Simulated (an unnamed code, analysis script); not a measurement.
# Collinear and non-collinear states of MnSb, part 2 of 2

Aim: rank collinear and non-collinear patterns of moments in one cell of MnSb.

unnamed code; PBE, PAW set soft_1.

So far, largest spin moment in the atom's sphere (μB): step 2 (two spin channels first) 3.44; step 4 (start: ferro) 3.43.

The database entry behind the starting cell differs from later determinations by our own check (a about 0.5 % long), so it need not match the best structure at ambient conditions.

## (5) Start: collinear ++--

Level of this step: unnamed-code DFT on spinors from a typed pattern of moment directions; PBE, PAW set soft_1; PAW set soft_1 (unnamed code).

A symmetric pattern; a run keeps it where it is stationary.

File input.yaml:

```yaml
crystal:
  lattice:
    - [4.15, 0.0, 0.0]
    - [-2.075, 3.5940054257, 0.0]
    - [0.0, 0.0, 11.56]
  atoms:
    - { symbol: Mn, position: [0.0, 0.0, 0.0], spin: 3.43, spin_axis: [0.0, 0.0, 1.0] }
    - { symbol: Mn, position: [0.0, 0.0, 0.5], spin: 3.43, spin_axis: [0.0, 0.0, 1.0] }
    - { symbol: Mn, position: [0.0, 0.0, 0.25], spin: 3.43, spin_axis: [0.0, 0.0, -1.0] }
    - { symbol: Mn, position: [0.0, 0.0, 0.75], spin: 3.43, spin_axis: [0.0, 0.0, -1.0] }
    - { symbol: Sb, position: [0.3333333333, 0.6666666667, 0.125] }
    - { symbol: Sb, position: [0.3333333333, 0.6666666667, 0.625] }
    - { symbol: Sb, position: [0.6666666667, 0.3333333333, 0.375] }
    - { symbol: Sb, position: [0.6666666667, 0.3333333333, 0.875] }
kpoints:
  mp_grid: { grid: [11, 11, 4] }
hamiltonian:
  xc: pbe
  pseudopotentials: { kind: paw, paw: { folder: soft_1 } }
scf:
  occupations: { method: fermi_dirac, width: 0.05 }
  max_iter: 120
  convergence: { dr2_threshold: 1.0e-08 }
  lower_state_search: "off"
basis:
  ecutwfc: 420.0
magnetization:
  noncollinear: true
output:
  write_density: true
  write_potential: true
  elf: true
  volumetric_format: npy
```

Launch:

```bash
> dft run input.yaml --threads 2 --pin off --max-ram 5632MiB --backend cpu --events-out ev --progress --plain --runs-dir out
```

Numbers of over 12 decimals in the logs are rounded to 6 here.

Log:

```text
[...]
Crystal: 8 atoms, lattice volume = 172.419 Å³
Basis set: ecut = 420 eV, 3345 PW (Γ)
Bands: 144, of which v1, the nominal top of the filled ones, is band 120 counted from 1 (119 counted from 0)
Symmetry: 48 space group operations + 48 with time reversal
[...]
k-points: 48 of 484
[...]
Starting moments: Σ|m| = 13.72 μB on 4 of 8 sites
[...]
k-point 0: bands = [... 116 lower, 12.6808, 12.6808, 12.6843, 12.6843, 12.6843, 12.6843, 12.9226, 12.9226, ... 20 higher]
  k-point 1: bands = [... 116 lower, 12.6894, 12.6894, 12.7103, 12.7103, 12.7103, 12.7103, 13.0686, 13.0686, ... 20 higher]
  k-point 2: bands = [... 116 lower, 12.7073, 12.7073, 12.7073, 12.7073, 12.9293, 12.9293, 12.9293, 12.9293, ... 20 higher]
  k-point 47: bands = [... 116 lower, 11.8780, 11.8780, 11.8780, 11.8780, 12.0145, 12.0145, 12.0145, 12.0145, ... 20 higher]
[key lines of the parts left out:]
SCF converged after 15 iterations
Magnetization: |M| = 0.0000 μB,  M = (+0.0000, +0.0000, +0.0000) μB
Free energy (F): -41533.190219 eV
Fermi energy:    12.134023 eV
```

It took 4.1 min on 2 threads of Arm Neoverse V1, shared host; peak memory 2 GiB.

It ends antiferromagnetic; the largest site carries 3.37 μB.

Spin moment in the atom's sphere by atom:

```tsv
atom	x (μB)	y (μB)	z (μB)	size
Mn1	0.00	0.00	3.37	3.37
Mn2	0.00	0.00	3.37	3.37
Mn3	0.00	0.00	-3.37	3.37
Mn4	0.00	0.00	-3.37	3.37
Sb5	0.00	0.00	0.00	0.00
Sb6	0.00	0.00	0.00	0.00
Sb7	0.00	0.00	0.00	0.00
Sb8	0.00	0.00	0.00	0.00
```

## (6) Start: 90 degrees in a plane

input.yaml, the sections that differ from step 5:

```yaml
crystal:
  lattice:
    - [4.15, 0.0, 0.0]
    - [-2.075, 3.5940054257, 0.0]
    - [0.0, 0.0, 11.56]
  atoms:
    - { symbol: Mn, position: [0.0, 0.0, 0.0], spin: 3.43, spin_axis: [1.0, 0.0, 0.0] }
    - { symbol: Mn, position: [0.0, 0.0, 0.5], spin: 3.43, spin_axis: [0.0, 1.0, 0.0] }
    - { symbol: Mn, position: [0.0, 0.0, 0.25], spin: 3.43, spin_axis: [-1.0, 0.0, 0.0] }
    - { symbol: Mn, position: [0.0, 0.0, 0.75], spin: 3.43, spin_axis: [0.0, -1.0, 0.0] }
    - { symbol: Sb, position: [0.3333333333, 0.6666666667, 0.125] }
    - { symbol: Sb, position: [0.3333333333, 0.6666666667, 0.625] }
    - { symbol: Sb, position: [0.6666666667, 0.3333333333, 0.375] }
    - { symbol: Sb, position: [0.6666666667, 0.3333333333, 0.875] }
# kpoints, hamiltonian, scf, basis, magnetization: as in step 5
# output: removed
```

Log:

```text
[...]
Crystal: 8 atoms, lattice volume = 172.419 Å³
Basis set: ecut = 420 eV, 3345 PW (Γ)
Bands: 144, of which v1, the nominal top of the filled ones, is band 120 counted from 1 (119 counted from 0)
Symmetry: 24 space group operations + 24 with time reversal
[...]
k-points: 48 of 484 (time reversal used)
[...]
site 5: m = (+0.0000, -0.0000, +0.0000) μB, |m| = 0.0000 μB  (R = 1.15 Å)
  site 6: m = (+0.0863, -0.0863, -0.0000) μB, |m| = 0.1220 μB  (R = 1.15 Å)
  site 7: m = (-0.0863, +0.0863, +0.0000) μB, |m| = 0.1220 μB  (R = 1.15 Å)
Free energy (F): -41533.435768 eV
[...]
Internal energy: -41533.382517 eV  (E = F + TS)
E sigma→0 (E₀):  -41533.409143 eV
Entropy (-TS):   -0.053251 eV (-6.656 meV/atom)
Fermi energy:    12.210000 eV
[...]
[key lines of the parts left out:]
SCF converged after 41 iterations
Magnetization: |M| = 0.0000 μB,  M = (-0.0000, +0.0000, +0.0000) μB
```

It took 11 min on 2 threads; peak memory 2 GiB; 22 min of CPU time.

It ends antiferromagnetic; the largest site carries 3.38 μB.

Spin moment in the atom's sphere by atom:

```tsv
atom	x (μB)	y (μB)	z (μB)	size
Mn1	2.39	-2.39	0.00	3.38
Mn2	-2.39	2.39	0.00	3.38
Mn3	-2.39	2.39	0.00	3.38
Mn4	2.39	-2.39	0.00	3.38
Sb5	0.00	0.00	0.00	0.00
Sb6	0.00	0.00	0.00	0.00
Sb7	0.09	-0.09	0.00	0.12
Sb8	-0.09	0.09	0.00	0.12
```

## (7) Start: random 1

Random directions favour no pattern, so the moments can find one that was not thought of.

input.yaml, the sections that differ from step 6:

```yaml
crystal:
  lattice:
    - [4.15, 0.0, 0.0]
    - [-2.075, 3.5940054257, 0.0]
    - [0.0, 0.0, 11.56]
  atoms:
    - { symbol: Mn, position: [0.0, 0.0, 0.0], spin: 3.43, spin_axis: [0.9563, -0.259908, -0.133935] }
    - { symbol: Mn, position: [0.0, 0.0, 0.5], spin: 3.43, spin_axis: [0.586444, -0.061743, -0.807633] }
    - { symbol: Mn, position: [0.0, 0.0, 0.25], spin: 3.43, spin_axis: [-0.753754, -0.637742, 0.158554] }
    - { symbol: Mn, position: [0.0, 0.0, 0.75], spin: 3.43, spin_axis: [0.635732, -0.769658, -0.058918] }
    - { symbol: Sb, position: [0.3333333333, 0.6666666667, 0.125] }
    - { symbol: Sb, position: [0.3333333333, 0.6666666667, 0.625] }
    - { symbol: Sb, position: [0.6666666667, 0.3333333333, 0.375] }
    - { symbol: Sb, position: [0.6666666667, 0.3333333333, 0.875] }
# kpoints, hamiltonian, scf, basis, magnetization: as in step 6
```

Log:

```text
[...]
Crystal: 8 atoms, lattice volume = 172.419 Å³
Basis set: ecut = 420 eV, 3345 PW (Γ)
Bands: 144, of which v1, the nominal top of the filled ones, is band 120 counted from 1 (119 counted from 0)
Symmetry: 6 space group operations
[...]
k-points: 104 of 484
[...]
Starting moments: Σ|m| = 13.72 μB on 4 of 8 sites
[...]
site 5: m = (-0.0607, +0.1030, +0.0438) μB, |m| = 0.1273 μB  (R = 1.15 Å)
  site 6: m = (-0.0607, +0.1030, +0.0438) μB, |m| = 0.1273 μB  (R = 1.15 Å)
  site 7: m = (-0.0607, +0.1030, +0.0438) μB, |m| = 0.1273 μB  (R = 1.15 Å)
Free energy (F): -41533.629289 eV
[...]
Internal energy: -41533.594870 eV  (E = F + TS)
E sigma→0 (E₀):  -41533.612080 eV
Entropy (-TS):   -0.034419 eV (-4.302 meV/atom)
Fermi energy:    12.194547 eV
[...]
[key lines of the parts left out:]
SCF converged after 63 iterations
Magnetization: |M| = 13.3701 μB,  M = (+6.3703, -10.8187, -4.5972) μB
```

Run time: 32 min. Hardware: 2 threads; peak memory 3.5 GiB.

It ends ferromagnetic; the largest site carries 3.43 μB.

Spin moment in the atom's sphere by atom:

```tsv
atom	x (μB)	y (μB)	z (μB)	size
Mn1	1.63	-2.77	-1.18	3.43
Mn2	1.63	-2.78	-1.18	3.43
Mn3	1.63	-2.78	-1.18	3.43
Mn4	1.63	-2.77	-1.18	3.43
Sb5	-0.06	0.10	0.04	0.13
Sb6	-0.06	0.10	0.04	0.13
Sb7	-0.06	0.10	0.04	0.13
Sb8	-0.06	0.10	0.04	0.13
```

## (8) Start: random 2

input.yaml, the sections that differ from step 7:

```yaml
crystal:
  lattice:
    - [4.15, 0.0, 0.0]
    - [-2.075, 3.5940054257, 0.0]
    - [0.0, 0.0, 11.56]
  atoms:
    - { symbol: Mn, position: [0.0, 0.0, 0.0], spin: 3.43, spin_axis: [0.9627, 0.219597, 0.15807] }
    - { symbol: Mn, position: [0.0, 0.0, 0.5], spin: 3.43, spin_axis: [-0.54763, 0.200896, -0.812245] }
    - { symbol: Mn, position: [0.0, 0.0, 0.25], spin: 3.43, spin_axis: [-0.941931, 0.059496, -0.330495] }
    - { symbol: Mn, position: [0.0, 0.0, 0.75], spin: 3.43, spin_axis: [-0.57763, 0.389121, -0.717585] }
    - { symbol: Sb, position: [0.3333333333, 0.6666666667, 0.125] }
    - { symbol: Sb, position: [0.3333333333, 0.6666666667, 0.625] }
    - { symbol: Sb, position: [0.6666666667, 0.3333333333, 0.375] }
    - { symbol: Sb, position: [0.6666666667, 0.3333333333, 0.875] }
# kpoints, hamiltonian, scf, basis, magnetization: as in step 7
```

Log:

```text
[...]
Crystal: 8 atoms, lattice volume = 172.419 Å³
Basis set: ecut = 420 eV, 3345 PW (Γ)
Bands: 144, of which v1, the nominal top of the filled ones, is band 120 counted from 1 (119 counted from 0)
Symmetry: 6 space group operations
[...]
k-points: 104 of 484
[...]
Starting moments: Σ|m| = 13.72 μB on 4 of 8 sites
[...]
site 5: m = (+0.0273, -0.0678, +0.1042) μB, |m| = 0.1273 μB  (R = 1.15 Å)
  site 6: m = (+0.0273, -0.0678, +0.1042) μB, |m| = 0.1273 μB  (R = 1.15 Å)
  site 7: m = (+0.0273, -0.0678, +0.1042) μB, |m| = 0.1273 μB  (R = 1.15 Å)
Free energy (F): -41533.629289 eV
[...]
Internal energy: -41533.594870 eV  (E = F + TS)
E sigma→0 (E₀):  -41533.612080 eV
Entropy (-TS):   -0.034419 eV (-4.302 meV/atom)
Fermi energy:    12.194552 eV
[...]
[key lines of the parts left out:]
SCF converged after 54 iterations
Magnetization: |M| = 13.3701 μB,  M = (-2.8692, +7.1222, -10.9454) μB
```

It took 27 min on 2 threads; peak memory 3.5 GiB; 54 min of CPU time.

It ends ferromagnetic; the largest site carries 3.43 μB.

## (9) Start: tetrahedral

input.yaml, the sections that differ from step 8:

```yaml
crystal:
  lattice:
    - [4.15, 0.0, 0.0]
    - [-2.075, 3.5940054257, 0.0]
    - [0.0, 0.0, 11.56]
  atoms:
    - { symbol: Mn, position: [0.0, 0.0, 0.0], spin: 3.43, spin_axis: [0.57735, 0.57735, 0.57735] }
    - { symbol: Mn, position: [0.0, 0.0, 0.5], spin: 3.43, spin_axis: [0.57735, -0.57735, -0.57735] }
    - { symbol: Mn, position: [0.0, 0.0, 0.25], spin: 3.43, spin_axis: [-0.57735, 0.57735, -0.57735] }
    - { symbol: Mn, position: [0.0, 0.0, 0.75], spin: 3.43, spin_axis: [-0.57735, -0.57735, 0.57735] }
    - { symbol: Sb, position: [0.3333333333, 0.6666666667, 0.125] }
    - { symbol: Sb, position: [0.3333333333, 0.6666666667, 0.625] }
    - { symbol: Sb, position: [0.6666666667, 0.3333333333, 0.375] }
    - { symbol: Sb, position: [0.6666666667, 0.3333333333, 0.875] }
# kpoints, hamiltonian, scf, basis, magnetization: as in step 8
```

Log:

```text
[...]
Crystal: 8 atoms, lattice volume = 172.419 Å³
Basis set: ecut = 420 eV, 3345 PW (Γ)
Bands: 144, of which v1, the nominal top of the filled ones, is band 120 counted from 1 (119 counted from 0)
Symmetry: 24 space group operations + 24 with time reversal
[...]
k-points: 78 of 484
[...]
Starting moments: Σ|m| = 13.72 μB on 4 of 8 sites
[...]
site 5: m = (+0.0000, +0.0799, +0.0000) μB, |m| = 0.0799 μB  (R = 1.15 Å)
  site 6: m = (+0.0000, +0.0000, +0.0799) μB, |m| = 0.0799 μB  (R = 1.15 Å)
  site 7: m = (-0.0000, -0.0000, -0.0799) μB, |m| = 0.0799 μB  (R = 1.15 Å)
Free energy (F): -41533.394838 eV
[...]
Internal energy: -41533.346055 eV  (E = F + TS)
E sigma→0 (E₀):  -41533.370446 eV
Entropy (-TS):   -0.048783 eV (-6.098 meV/atom)
Fermi energy:    12.215768 eV
[...]
[key lines of the parts left out:]
SCF converged after 42 iterations
Magnetization: |M| = 0.0000 μB,  M = (+0.0000, -0.0000, -0.0000) μB
```

It took 18 min on 2 threads; peak memory 2.8 GiB.

It ends coplanar compensated; the largest site carries 3.35 μB.

## (10) Ranking

The last two columns average e·e over the pairs of the two nearest shells of magnetic atoms: 1 is parallel, −1 opposed.

The states reached:

```tsv
start	final state	energy (meV/magnetic atom)	net moment (μB/cell)	mean moment (μB)	least moment (μB)	typed angles to the first (deg)	final angles to the first (deg)	triple product of the first three	mean cosine, nearest magnetic neighbours	second shell
ferro	ferromagnetic	0	13.37	3.429	3.429	0 0 0	0 0 0	0	1	1
collinear ++--	antiferromagnetic	109.8	0	3.373	3.373	0 180 180	0 180 180	0	-1	1
90 degrees in a plane	antiferromagnetic	48.38	0	3.379	3.379	90 180 90	180 180 0	0	0	1
random 1	ferromagnetic	0	13.37	3.429	3.429	47 125 35	0 0 0	0	1	1
random 2	ferromagnetic	0	13.37	3.429	3.429	128 161 126	0 0 0	0	1	1
tetrahedral	coplanar compensated	58.61	0	3.355	3.355	109 109 109	180 90 90	3.00e-4	0	1
```

## (11) Results

| Property | Result |
| --- | --- |
| lowest state found | ferromagnetic |
| mean cosine between nearest magnetic neighbours there | 1.0 |
| net moment of the lowest state | 13.4 μB a cell |
| mean moment in the lowest state | 3.43 μB |

In words: The lowest state found is ferromagnetic, reached from the start «ferro», 48.4 meV a magnetic atom under the next one (antiferromagnetic). 3 of the 6 converged starts end within 0.1 meV of the lowest. 4 starts left the typed angles, so their energies belong to the state reached. Without spin–orbit coupling only the angles between moments count. Only the listed patterns were tried. The 6 spinor runs took 1.6 h of wall time, added up. Energies are free energies at a smearing of 0.05 eV, and with partly filled levels differences shift, at times strongly, as the smearing goes to zero. In doubt: the program's search for lower states was switched off, so a lower magnetic state than those reached may exist.

[Logs and program files are shortened in this print: banners, set-up blocks, solver, clock and traceback lines can be left out without a mark of their own.]

[Logs are printed without paths, hosts, clocks, repeated set-up lines and the standing remarks that a program may print on its own settings, such as how far it seeks lower states.]

[Hosts, paths, dates, database ids (printed as entryN), source tags and the programs' standing remarks are cut or masked in the printed files.]
